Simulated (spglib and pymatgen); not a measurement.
Film: SmEuB12, Fm-3m (No. 225), a = b = c = 8.2623 Å, α = β = γ = 90.00°.

Substrate: TiO2, P4₂/mnm (No. 136), a = b = 4.5998 Å, c = 2.9592 Å, α = β = γ = 90.00°; face (001).

Task: How well do low-index faces of SmEuB12 match TiO2 (001)? Give a small common cell within about 3 % in length and 1 % in angle.

Result: This is not unique; one that fits is lattice matching after Zur and McGill, cells up to 250 Å², about 3 % in length and 1 % in angle, strain as put on the film; geometry alone, chemistry at the interface ignored.

```json
[
 {"film face": "(001)", "film meshes": "5", "substrate meshes": "8", "area (Å²)": "169.3", "side 1 (Å)": "13.01", "side 2 (Å)": "13.01", "angle (°)": "90.0", "strain 1 (%)": "-0.4", "strain 2 (%)": "-0.4"},
 {"film face": "(110)", "film meshes": "none", "substrate meshes": "–", "area (Å²)": "–", "side 1 (Å)": "–", "side 2 (Å)": "–", "angle (°)": "–", "strain 1 (%)": "–", "strain 2 (%)": "–"},
 {"film face": "(111)", "film meshes": "none", "substrate meshes": "–", "area (Å²)": "–", "side 1 (Å)": "–", "side 2 (Å)": "–", "angle (°)": "–", "strain 1 (%)": "–", "strain 2 (%)": "–"},
 {"film face": "(211)", "film meshes": "none", "substrate meshes": "–", "area (Å²)": "–", "side 1 (Å)": "–", "side 2 (Å)": "–", "angle (°)": "–", "strain 1 (%)": "–", "strain 2 (%)": "–"}
]
```

TiO2: Structure: Materials Project mp-2657, relaxed with DFT.

Coordinates from mp-1219071 of the Materials Project (computed, not measured). Worked out with spglib and pymatgen to 0.01 Å.
